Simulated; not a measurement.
Input and output of a self-consistent single point for CdPbS₂ (P1, 4 atoms in the cell) (unnamed code).

Computed with PBE0, default PAW files made with PBE (plane waves; the unnamed code).

```
CELL_PARAMETERS angstrom
      2.03929     1.17738     6.62259
     -2.03929     1.17738     6.62259
      0.00000    -2.35476     6.62259
ATOMIC_POSITIONS crystal
  Cd 0.99935 0.99941 0.99564
  Pb 0.50765 0.50501 0.48694
  S  0.73758 0.73524 0.75641
  S  0.25542 0.26034 0.26101
```

Reference input (self-consistent single point, DFT, PBE0, plane waves, default PAW files made with PBE): basis.ecutwfc = 420 eV; kpoints.mp_grid.grid = 4 4 4; hamiltonian.xc = pbe0; hamiltonian.pseudopotentials = {kind: paw} (the program's default PAW files); scf.occupations.method = fixed. This run's input differs from it in these lines:

Input for the unnamed code:
```diff
@@ -12,3 +12,3 @@
 basis:
-  ecutwfc: 420.0
+  ecutwfc: 485.0
 kpoints:
```

Output (repeated stretches shortened):

```
   [... inner SCF lines left out ...]
SCF 1 stopped early in 3 iterations: F = -21967.043311 eV  dr2 = 9.35e-5
Functional: x = 0.75 pbe(κ = 0.804, μ = 0.2195149727645171) + 0.25 exact, c = pbe(β = 0.06672455060314922)
Exchange kernel: α = 0.2500, full range, Wigner–Seitz truncation, v(0) = 11125.9954 eV·Å³, q-mesh 4×4×4, nearest image of the exchange supercell L = 16.31 Å, …
SCF 2 stopped early in 7 iterations: F = -21972.198946 eV  dr2 = 4.21e-6
hybrid outer 1: dexx = +2.532e-2 eV, tail = 5.14e-5 eV
Exchange kernel: α = 0.2500, full range, Wigner–Seitz truncation, v(0) = 11125.9954 eV·Å³, q-mesh 4×4×4, nearest image of the exchange supercell L = 16.31 Å, …
SCF 3 converged in 5 iterations: F = -21972.198867 eV  dr2 = 2.20e-9
hybrid outer 2: dexx = +7.243e-7 eV, tail = 4.28e-8 eV, Δε = 3.42e-3 eV (about 1.20e-4 eV left of the loop's levels), ΔF = 2.11e-3 eV/Å (tail 8.02e-4)
hybrid SCF converged: 2 outer / 12 inner (+3 warm-up), last move |dexx| = 7.24e-7 eV, tail = 4.28e-8 eV
Stability not checked (fock_operator)
Free energy (F): -21972.198868 eV
Frozen-core exchange: fock
Internal energy: -21972.198868 eV  (E = F + TS)
E sigma→0 (E₀):  -21972.198868 eV
Fermi energy:    8.042831 eV
--- Forces (eV/Å), atoms counted from 1 ---
  atom   1  Cd     0.00029912     0.01448083     0.09477823
  atom   2  Pb    -0.00679247    -0.05750841    -0.09951831
  atom   3  S     -0.01997763     0.08242636    -0.12878487
  atom   4  S      0.02648203    -0.03935154     0.13347879
--- Stress (GPa, compression-positive) ---
       -1.785924       0.069491       0.066981
        0.069491      -1.286942      -0.283834
        0.066981      -0.283834      -1.546503
  P = ⅓ Tr σ = -1.5398 GPa (-15.398 kbar)
  The stress holds the Pulay correction. Without it, at fixed plane waves, as pw.x and ABINIT print it: P = -1.5776 GPa
```

The run converged, with 15 iterations in all over 3 SCF loops. Against the reference run the free energy falls by 1.9 meV/atom, the pressure stays at -1.54 GPa, the largest force stays at 0.154 eV/Å and the gap on the mesh stays at 2.223 eV.

The starting cell comes from a database of computed structures (which also holds hypothetical and non-ambient phases and stackings), without a prior relaxation at this level. Its atoms were displaced at random from the sites of space group no. 166. Spin-orbit coupling is off. The unnamed code's pressure includes its estimate of the finite-basis (Pulay) stress.

Cost on one core of a shared machine: roughly 4 min.
